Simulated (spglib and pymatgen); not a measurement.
Simulated powder pattern, Cu Kα, λ = 1.54184 Å (kinematic, ideal powder, no thermal factors, no anomalous dispersion; the 14 strongest lines at most, above 1 %, up to 2θ = 90°):

```json
[
 {"2θ (°)": "24.03", "I/Imax (%)": "32"},
 {"2θ (°)": "31.53", "I/Imax (%)": "28"},
 {"2θ (°)": "33.59", "I/Imax (%)": "100"},
 {"2θ (°)": "34.21", "I/Imax (%)": "61"},
 {"2θ (°)": "34.83", "I/Imax (%)": "50"},
 {"2θ (°)": "38.80", "I/Imax (%)": "22"},
 {"2θ (°)": "42.44", "I/Imax (%)": "94"},
 {"2θ (°)": "46.24", "I/Imax (%)": "24"},
 {"2θ (°)": "46.72", "I/Imax (%)": "18"},
 {"2θ (°)": "49.25", "I/Imax (%)": "20"},
 {"2θ (°)": "54.75", "I/Imax (%)": "25"},
 {"2θ (°)": "55.60", "I/Imax (%)": "18"},
 {"2θ (°)": "60.78", "I/Imax (%)": "22"},
 {"2θ (°)": "72.00", "I/Imax (%)": "20"}
]
```

Pick the candidate that matches the pattern.
A. Dy4Ge6Ir7, Im-3m (No. 229), a = b = c = 8.3529 Å, α = β = γ = 90.00°
B. Ce2B2Ir5, R-3m, hexagonal axes (No. 166), a = b = 5.5088 Å, c = 31.7493 Å, α = β = 90.00°, γ = 120.00°
C. Ce(SnIr)2, P4/nmm, origin choice 1 (No. 129), a = b = 4.4312 Å, c = 10.9976 Å, α = β = γ = 90.00°
D. Ce2Ge5Ir3, Ibam (No. 72), a = 10.2691 Å, b = 11.9120 Å, c = 6.0954 Å, α = β = γ = 90.00°

D, Ce2Ge5Ir3, Ibam (No. 72), a = 10.2691 Å, b = 11.9120 Å, c = 6.0954 Å, α = β = γ = 90.00°

Other candidates: Ce2B2Ir5, DFT-relaxed, Materials Project mp-30898; Ce(SnIr)2, DFT-relaxed, Materials Project mp-21358; Dy4Ge6Ir7, DFT-relaxed, Materials Project mp-1105803.

Coordinates from mp-1188091 of the Materials Project (computed, not measured). By spglib and pymatgen, symprec 0.01 Å.
